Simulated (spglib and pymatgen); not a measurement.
# NaSrHfNbO$_{6}$ structure problem

Space group F-43m (No. 216); a = 8.1618 Å, b = 8.1618 Å, c = 8.1618 Å, α = 90.00°, β = 90.00°, γ = 90.00°

```
atom  site  symmetry       x       y       z
----  ----  --------  ------  ------  ------
Na      4d      -43m  0.7500  0.7500  0.7500
Sr      4c      -43m  0.2500  0.2500  0.2500
Hf      4a      -43m  0.0000  0.0000  0.0000
Nb      4b      -43m  0.5000  0.5000  0.5000
O      24f      2.mm  0.0000  0.0000  0.2537
```

### Question
Which reflections appear in the electron diffraction pattern down [100]?

### Answer
one of each Friedel pair, out to 0.74 1/Å (kinematic intensities, thin crystal, no double diffraction; above 0.5 % of the strongest):

| hkl | g (1/Å) | d (Å) | I (%) |
|---|---|---|---|
| 020 | 0.245 | 4.081 | 20 |
| 002 | 0.245 | 4.081 | 20 |
| 022 | 0.347 | 2.886 | 59 |
| 0 2 -2 | 0.347 | 2.886 | 59 |
| 040 | 0.490 | 2.040 | 100 |
| 004 | 0.490 | 2.040 | 100 |
| 042 | 0.548 | 1.825 | 8.4 |
| 0 4 -2 | 0.548 | 1.825 | 8.4 |
| 024 | 0.548 | 1.825 | 8.4 |
| 0 2 -4 | 0.548 | 1.825 | 8.4 |
| 044 | 0.693 | 1.443 | 51 |
| 0 4 -4 | 0.693 | 1.443 | 51 |
| 060 | 0.735 | 1.360 | 4.8 |
| 006 | 0.735 | 1.360 | 4.8 |

Coordinates from mp-1521941 of the Materials Project (computed, not measured). (spglib and pymatgen; tolerance 0.01 Å.)
